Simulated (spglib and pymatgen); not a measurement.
**LaCoSi in P4/nmm**

```cif
data_Co2La2Si2
_chemical_formula_sum 'La2 Co2 Si2'
_space_group_name_H-M_alt 'P4/nmm :1'
_space_group_IT_number 129
_space_group_name_Hall 'P 4ab 2ab -1ab'
_cell_length_a 4.06113
_cell_length_b 4.06113
_cell_length_c 7.30428
_cell_angle_alpha 90.000
_cell_angle_beta 90.000
_cell_angle_gamma 90.000
loop_
_space_group_symop_operation_xyz
  'x, y, z'
  '-y+1/2, x+1/2, z'
  '-x, -y, z'
  'y+1/2, -x+1/2, z'
  'x+1/2, -y+1/2, -z'
  '-y, -x, -z'
  '-x+1/2, y+1/2, -z'
  'y, x, -z'
  '-x+1/2, -y+1/2, -z'
  'y, -x, -z'
  'x+1/2, y+1/2, -z'
  '-y, x, -z'
  '-x, y, z'
  'y+1/2, x+1/2, z'
  'x, -y, z'
  '-y+1/2, -x+1/2, z'
loop_
_atom_site_label
_atom_site_type_symbol
_atom_site_symmetry_multiplicity
_atom_site_Wyckoff_symbol
_atom_site_fract_x
_atom_site_fract_y
_atom_site_fract_z
_atom_site_occupancy
La1 La 2 c 0.00000 0.50000 0.30482 1
Co1 Co 2 a 0.00000 0.00000 0.00000 1
Si1 Si 2 c 0.50000 0.00000 0.15400 1
```

Question: Do the factor-group analysis of the Γ-point phonons.

Answer: Point group 4/mmm, 6 atoms in the primitive cell, 18 modes. Γ = 2A1g + B1g + 3Eg + 3A2u + 3Eu. Acoustic: A2u + Eu. IR active: 2A2u + 2Eu. Raman active: 2A1g + B1g + 3Eg. Silent: none. (Labels as in phonopy's character tables, standard setting.)

Question: Can this crystal be polar, piezoelectric or chiral, and how many independent tensor components has it?

Answer: 
- Point group: 4/mmm
- Centre of inversion: yes
- Chiral (Sohncke) group: no
- Spontaneous polarisation: forbidden
- Dielectric tensor: 2 independent; non-zero ε11, ε22, ε33
- Piezoelectric tensor: all zero
- Elastic tensor: 6 independent; non-zero C11, C12, C13, C22, C23, C33, C44, C55, C66

(Cartesian frame: a along x, b in the xy plane; Voigt indices.)

The structure is the DFT-relaxed one (GGA, GGA+U or r2SCAN) of Materials Project entry mp-1018740. Analysis: spglib and pymatgen, 0.01 Å.
